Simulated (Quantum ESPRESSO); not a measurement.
Field gradients of Tl$_{2}$TeCl$_{6}$ from a PBE PAW density (pw.x of a modified build of Quantum ESPRESSO, JTH datasets) with the all-electron reconstruction of Petrilli and co-workers, 25 Ha, k-mesh 4×4×4 through Γ:

```
Tl2Cl6Te
1.0
    0.00000     5.06673     5.06673
    5.06673     0.00000     5.06673
    5.06673     5.06673     0.00000
Tl Te Cl
2 1 6
Direct
  0.25000   0.25000   0.25000
  0.75000   0.75000   0.75000
  0.00000   0.00000   0.00000
  0.74910   0.25090   0.74910
  0.25090   0.74910   0.25090
  0.74910   0.25090   0.25090
  0.25090   0.74910   0.74910
  0.74910   0.74910   0.25090
  0.25090   0.25090   0.74910
```
The geometry is a computed Materials Project entry, not a measured one. It is Tl2TeCl6 in Fm-3m; whether this form has been observed was not checked. Stability against distortions was not tested. Forces on the atoms reach 0.17 eV/Å at this level.

Vzz is the sum of three terms, each taken along its main axis: the smooth valence density, the ions (nucleus and frozen core) with the augmentation charges of all other spheres, and the all-electron minus smooth density in the atom's own sphere. The split hangs on the datasets.  Cores are frozen. Against all-electron runs on small test molecules, this scheme's |Vzz| missed by −3 to −9 % on Cl.

```
site                         smooth valence density  ions and other spheres  own sphere  Vzz (a.u.)
---------------------------  ----------------------  ----------------------  ----------  ----------
Cl (atoms 4, 5, 6, 7, 8, 9)                  -0.012                   0.133         ___         ___
```

Task: Some entries are withheld; supply them.

Result: 
- Cl (atoms 4, 5, 6, 7, 8, 9), own sphere: 1.389
- Cl (atoms 4, 5, 6, 7, 8, 9), Vzz (a.u.): 1.510
